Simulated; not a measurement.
## What a tighter setting buys: kpoints.mp_grid.grid, Na₃CuO₂ (R-3c, 12 atoms in the cell)

Cell: a = 5.9516 Å, b = 5.9516 Å, c = 5.9516 Å, α = 68.07°, β = 68.07°, γ = 68.07°.

Method of the run: HSE06, default PAW files made with PBE (plane waves).

Base settings: basis.ecutwfc = 420 eV; kpoints.mp_grid.grid = 3 3 3; hamiltonian.xc = hse06; hamiltonian.pseudopotentials = {kind: paw} (the program's default PAW files); scf.occupations.method = fixed.

Misses are taken against the tightest run, 4 4 4, which need not be fully converged itself. The energy is the free energy per atom.

Core times come from one kind of shared machine and are given to one figure; runs under 30 s give none.

The starting cell comes from a database of computed structures (which also holds hypothetical and non-ambient phases and stackings), without a prior relaxation at this level. Its lattice was rescaled by a random factor within 2.5 % of one.

| kpoints.mp_grid.grid | energy less reference (meV/atom) | largest difference in the force on any atom (eV/Å) | core time / reference (rough) |
|---|---|---|---|
| 1 1 1 | 3.90 | 0.112 | – |
| 2 2 2 | 0.36 | 0.001 | 0.2 |
| 3 3 3 | -0.03 | 0.000 | 0.5 |
| 4 4 4 | 0.00 | 0.000 | 1 |

Coarsest setting among those run that, with all tighter ones, holds the energy within 1 meV/atom of the reference: 2 2 2, off by 0.36 meV/atom; it needs about 0.2 of the reference's time.

Keys are those of the program.
